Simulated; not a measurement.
Job for trifluoroiodomethane (CF3I), SMILES FC(F)(F)I, CAM-B3LYP/def2-SVPD. Coordinates come from a r2SCAN-D4/def2-SVP optimisation. The def2 effective core potentials stand for the cores of I; spin–orbit coupling is left out.

Input for the program:
```yaml
crystal:
  periodic: [false, false, false]
  atoms:
    - {symbol: F, position_ang: [-1.07827194, -0.62254060, -1.65482650]}
    - {symbol: C, position_ang: [-0.00000000, -0.00000001, -1.20112397]}
    - {symbol: F, position_ang: [1.07827194, -0.62254060, -1.65482650]}
    - {symbol: F, position_ang: [0.00000000, 1.24508119, -1.65482650]}
    - {symbol: I, position_ang: [0.00000000, 0.00000000, 0.97900112]}
basis:
  gaussian:
    orbitals: def2-SVPD
hamiltonian:
  xc: {name: CAM-B3LYP}
```

Output:

```
WARN dft: RAYON_NUM_THREADS=1 ignored (pool sized by the plan → 1); use --threads N
Functional definition: CAM-B3LYP
integrals: 0.07 GiB planned
1145 factors; their error is unknown
integrals: 0.10 GiB planned
385 factors; integrals over basis functions are off by at most 3.9e-5 eV
mean field: 0.66 GiB planned
mean field evaluation 1: about -17276.0902 eV, gradient 4.5e1 eV
mean field evaluation 2: about -17273.8794 eV, gradient 6.1e1 eV
mean field evaluation 4: about -17279.4213 eV, gradient 8.3e-1 eV
mean field evaluation 8: about -17279.5377 eV, gradient 1.6e-1 eV
mean field evaluation 16: about -17279.5378 eV, gradient 2.3e-5 eV
mean field -17279.53775259 eV, -635.0112999164 hartree, gradient 2.3e-5 eV, S^2 0.000000; 0 other end points of the search recorded, 0 dependent functions left out
reference -17279.53788153 eV, -635.0113046547 hartree; 29, 29 occupied and 95, 95 virtual orbitals, 1145 factors
Total energy: -17279.53788153 eV, -635.0113046547 hartree
```

Self-consistency was reached.
